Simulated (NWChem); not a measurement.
|  | SMILES | formula | geometry optimised at |
|---|---|---|---|
| A | O=[CH][GeH]([Cl])[Cl] | CH2Cl2GeO | PBE-D3(BJ)/def2-SVP |
| B | [OH][Ga]([F])[OH] | GaH2O2F | PBE0/def2-SVP |
| C | [InH]([Cl])[CH]=C | C2H4ClIn | PBE0/def2-SVP |
| D | [OH][Ga]([F])[Br] | GaHOBrF | PBE0/def2-SVP |

### Question
Rank by dipole moment, lowest first, as NWChem gives it at Hartree-Fock/def2-SVP; def2 core potentials past Kr. Flexible species stand in one conformer each, which need not be the lowest.

### Answer
A (0.16 D), D (1.07 D), B (2.13 D), C (3.40 D)
